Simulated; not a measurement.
DFT, PBE, plane waves, the program's default PAW files: BaPbO3, atoms displaced (from the phase in space group 74, mp-22230) (O6Ba2Pb2), 10 atoms. Basis and mesh were picked for this test and aren't claimed converged.

```
Quantity                                                         Result
------------------------------  ---------------------------------------
cell                            6.08, 6.08, 6.08 Å; 120.2, 90.4, 119.3°
distance to the nearest atom                             2.13 to 2.71 Å
task                                                       single point
k mesh                                                            6×6×6
hamiltonian.xc                                                      pbe
kind of files                                                       paw
scf.occupations.method                                      fermi_dirac
scf.occupations.width                                           0.05 eV
output.forces                                                      true
binding of workers (--pin)                                          off
k-point pools (--kpoint-pools)                                        1
memory maximum (--max-ram)                                         8GiB
accuracy                                               medium (default)
basis.precision                                          auto (default)
basis.xc_grid                                               2 (default)
scf.eigensolver.kind                                     auto (default)
scf.mixing.algorithm                                     auto (default)
scf.mixing.preconditioner                                auto (default)
scf.convergence.dr2_threshold                      1.5926e-07 (default)
scf.lower_state_search                                  light (default)
k-points after symmetry                                             112
bands at the start                                                   52
electrons                                                            84
plane waves at Γ                                                   3123
cutoff (eV)                                                         420
FFT grid                                                       45×45×45
symmetry operations                                                   1
```

One run each. The counts of a restarted run leave out the earlier run.

All on 4 threads. Base settings, kept where nothing else is said: earlier_run = none (default) (scf.initial_density.chi_scale, scf.initial_density.normalization, checkpoint.read, checkpoint.density_extrapolation, kpoints.initial_grid not set). The settings tried:
- checkpoint.read = first.ck, earlier_run = first_atom_moved_ang=0.3 orbitals_saved=false
- checkpoint.read = first.ck, earlier_run = first_atom_moved_ang=0 orbitals_saved=false kpoints.mp_grid.grid=3×3×3
- checkpoint.read = first.ck, earlier_run = first_atom_moved_ang=0.1 orbitals_saved=false, checkpoint.density_extrapolation = follow_atoms
- scf.initial_density.chi_scale = 0, scf.initial_density.normalization = cell
- scf.initial_density.chi_scale = 0.1
- kpoints.initial_grid = auto
- checkpoint.read = first.ck, earlier_run = first_atom_moved_ang=0 orbitals_saved=true scf.convergence.dr2_threshold=0.001
- checkpoint.read = first.ck, earlier_run = first_atom_moved_ang=0.1 orbitals_saved=false, checkpoint.density_extrapolation = none
- checkpoint.read = first.ck, earlier_run = first_atom_moved_ang=0 orbitals_saved=false scf.convergence.dr2_threshold=0.001
- checkpoint.read = first.ck, earlier_run = first_atom_moved_ang=0.1 orbitals_saved=false
- the base settings
- checkpoint.read = first.ck, earlier_run = first_atom_moved_ang=0.03 orbitals_saved=false
- checkpoint.read = first.ck, earlier_run = first_atom_moved_ang=0 orbitals_saved=false hamiltonian.xc=lda
- checkpoint.read = first.ck, earlier_run = first_atom_moved_ang=0.03 orbitals_saved=true, checkpoint.density_extrapolation = none

Task: Which settings need the fewest SCF iterations (all cycles of the run, searches included), which the most, and do any fail to converge?

Result: Fewest SCF iterations (all cycles of the run, searches included), with those close behind: checkpoint.read = first.ck, earlier_run = first_atom_moved_ang=0 orbitals_saved=true scf.convergence.dr2_threshold=0.001 (2); checkpoint.read = first.ck, earlier_run = first_atom_moved_ang=0 orbitals_saved=false scf.convergence.dr2_threshold=0.001 (3). Most among those that reach the base run's result: kpoints.initial_grid = auto (12); checkpoint.read = first.ck, earlier_run = first_atom_moved_ang=0.1 orbitals_saved=false, checkpoint.density_extrapolation = none (9). All converged.

```csv
setting,"SCF iterations (all cycles of the run, searches included)",applications of H to a band,end
"checkpoint.read = first.ck, earlier_run = first_atom_moved_ang=0 orbitals_saved=true scf.convergence.dr2_threshold=0.001",2,35753,converged
"checkpoint.read = first.ck, earlier_run = first_atom_moved_ang=0 orbitals_saved=false scf.convergence.dr2_threshold=0.001",3,98819,converged
the base settings,6,94087,converged
"checkpoint.read = first.ck, earlier_run = first_atom_moved_ang=0.03 orbitals_saved=false",6,108119,converged
"checkpoint.read = first.ck, earlier_run = first_atom_moved_ang=0.1 orbitals_saved=false",6,102956,converged
"checkpoint.read = first.ck, earlier_run = first_atom_moved_ang=0.1 orbitals_saved=false, checkpoint.density_extrapolation = follow_atoms",6,102956,converged
"checkpoint.read = first.ck, earlier_run = first_atom_moved_ang=0 orbitals_saved=false kpoints.mp_grid.grid=3×3×3",6,108376,converged
"checkpoint.read = first.ck, earlier_run = first_atom_moved_ang=0.3 orbitals_saved=false",7,111459,converged
"checkpoint.read = first.ck, earlier_run = first_atom_moved_ang=0 orbitals_saved=false hamiltonian.xc=lda",7,112983,converged
scf.initial_density.chi_scale = 0.1,8,127211,converged
"scf.initial_density.chi_scale = 0, scf.initial_density.normalization = cell",8,126747,converged
"checkpoint.read = first.ck, earlier_run = first_atom_moved_ang=0.03 orbitals_saved=true, checkpoint.density_extrapolation = none",8,127792,converged
"checkpoint.read = first.ck, earlier_run = first_atom_moved_ang=0.1 orbitals_saved=false, checkpoint.density_extrapolation = none",9,128993,converged
kpoints.initial_grid = auto,12,118396,converged
```

Keys are those of the program.
